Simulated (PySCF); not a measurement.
Gas-phase reaction: SO + AlO ⇌ AlS + O2

Computed with PySCF and rigid-rotor harmonic-oscillator thermochemistry at 1 bar. The comparison is the NASA 1993 polynomial table, which mixes measured and estimated data. After a fit of one offset per element over all species, the range-separated, M06-2X, PBE0/def2-QZVP and CCSD(T)/def2-TZVPP enthalpies, where run, lie to one side of the table for AlS (-48 kJ/mol): a fault of the table's entry, another state or a shared error of the levels is possible; this was not checked at source. † marks an energy on the PBE0/def2-TZVP geometry and frequencies; other levels use their own. 6-31G* has spherical d functions here. Open shells (unrestricted): SO (multiplicity 3), AlO (multiplicity 2), AlS (multiplicity 2), O2 (multiplicity 3). B3LYP is the form with VWN-RPA correlation. For this reaction the table lies outside the span of B3LYP, M06-2X, PBE0, r2SCAN, ωB97M-V, ωB97X-V in their largest bases here; which side is off was not settled. The table's entry may be an old estimate for SO, AlO, AlS (not checked at source).

```tsv
level	ΔH°(298 K), kJ
table	166.6
B3LYP/6-31G*	68.5
B3LYP/def2-TZVP†	…
PBE/def2-TZVP†	106.8
PBE0/def2-TZVP	86.8
r2SCAN/def2-TZVP†	…
LDA/def2-TZVP†	112.0
ωB97M-V/def2-TZVP†	…
ωB97X-V/def2-TZVP†	…
```

Q: What belongs in the gaps?

A: 
- B3LYP/def2-TZVP†, ΔH°(298 K), kJ: 116.1
- r2SCAN/def2-TZVP†, ΔH°(298 K), kJ: 104.5
- ωB97M-V/def2-TZVP†, ΔH°(298 K), kJ: 105.7
- ωB97X-V/def2-TZVP†, ΔH°(298 K), kJ: 94.2
